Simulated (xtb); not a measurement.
Species: [Zr(OH)2(N(CH3)2)2] (charge 0, multiplicity 1).

Give a relaxed geometry from GFN2-xTB in xtb 6.7.1.

Several could match; the one computed here: the end point of this relaxation, one of several conformers.
Cartesian coordinates (Å) in one orientation:
```xyz
23

Zr    -0.369    -0.141    -0.200
O      0.633     1.470    -0.008
H      1.302     1.652    -0.681
O      0.156    -1.307     1.215
H      0.824    -0.945     1.813
N     -2.380     0.121    -0.172
C     -2.672     1.405     0.454
C     -2.986    -0.946     0.617
H     -3.762     1.581     0.492
H     -2.290     1.460     1.501
H     -2.216     2.211    -0.136
H     -2.654    -0.927     1.679
H     -4.086    -0.851     0.614
H     -2.726    -1.921     0.182
N      0.176    -0.955    -1.982
C     -0.740    -2.050    -2.276
C      1.530    -1.487    -1.835
H     -0.454    -2.549    -3.218
H     -0.737    -2.828    -1.476
H     -1.755    -1.648    -2.395
H      1.595    -2.259    -1.034
H      1.861    -1.960    -2.776
H      2.227    -0.668    -1.605
```
